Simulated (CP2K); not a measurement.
## Converging shifted k-point meshes: Ca2Si (I4mm, 3 atoms in the cell)

```
CELL_PARAMETERS angstrom
      5.04494     0.00000     0.00000
      2.52247     4.36904     0.00000
      2.52247     1.45635     4.11917
ATOMIC_POSITIONS crystal
  Ca 0.75000 0.75000 0.75000
  Ca 0.25000 0.25000 0.25000
  Si 0.00701 0.00701 0.99299
```

Method: PBEsol, GPW, DZVP-MOLOPT-SR-GTH basis, GTH-PBE potentials (GTH_POTENTIALS) run with CP2K.

Base settings: CUTOFF = 500 Ry; REL_CUTOFF = 60 Ry; SMEAR/METHOD = FERMI_DIRAC; ELECTRONIC_TEMPERATURE = 580.23 K; KPOINTS/SCHEME = MONKHORST-PACK 3 3 3; XC_FUNCTIONAL = PBE:PBESOL; Ca/BASIS_SET = DZVP-MOLOPT-SR-GTH-q10; Ca/POTENTIAL = GTH-PBE-q10; Si/BASIS_SET = DZVP-MOLOPT-SR-GTH-q4; Si/POTENTIAL = GTH-PBE-q4.

Shifted meshes do not hold Γ, so a gap read on them misses any band edge there.

Only quantities that move along the ladder and can be compared are tabulated.

The starting cell comes from a database of computed structures (which also holds hypothetical and non-ambient phases and stackings), without a prior relaxation at this level. Its lattice was rescaled by up to half a per cent. One atom was moved a little off its site on purpose. Values carry the incompleteness of an atom-centred basis. The potentials were made for another functional than the one used.

| KPOINTS/SCHEME | free energy less the last step's (meV/atom) | largest difference of a force vector from the last step's (eV/Å) | gap on the mesh (eV) |
|---|---|---|---|
| MONKHORST-PACK 2 2 2 | 5.73 | 0.143 | 1.296 |
| MACDONALD 3 3 3 0.1666666667 0.1666666667 0.1666666667 | 0.92 | 0.049 | 0.919 |
| MONKHORST-PACK 4 4 4 | 0.12 | 0.019 | 0.765 |
| MACDONALD 5 5 5 0.1 0.1 0.1 | 0.03 | 0.006 | 0.684 |
| MONKHORST-PACK 6 6 6 | 0.01 | 0.003 | 0.635 |
| MACDONALD 7 7 7 0.07142857143 0.07142857143 0.07142857143 | 0.00 | 0.001 | 0.603 |
| MONKHORST-PACK 8 8 8 | 0.00 | 0.001 | 0.580 |
| MACDONALD 9 9 9 0.05555555556 0.05555555556 0.05555555556 | 0.00 | 0.000 | 0.564 |
| MONKHORST-PACK 10 10 10 | 0.00 | 0.000 | 0.552 |
| MONKHORST-PACK 12 12 12 | 0.00 | 0.000 | 0.535 |
| MACDONALD 13 13 13 0.03846153846 0.03846153846 0.03846153846 | 0.00 | 0.000 | 0.530 |
| MONKHORST-PACK 14 14 14 | 0.00 | 0.000 | 0.525 |
| MONKHORST-PACK 16 16 16 | 0.00 | 0.000 | 0.518 |

Coarsest KPOINTS/SCHEME that holds the forces within 0.005 eV/Å of the last step, with all finer ones: MONKHORST-PACK 6 6 6; the step before is off by 0.006 eV/Å.

Coarsest KPOINTS/SCHEME that holds the free energy within 0.5 meV/atom of the last step, with all finer ones: MONKHORST-PACK 4 4 4; the step before is off by 0.92 meV/atom.
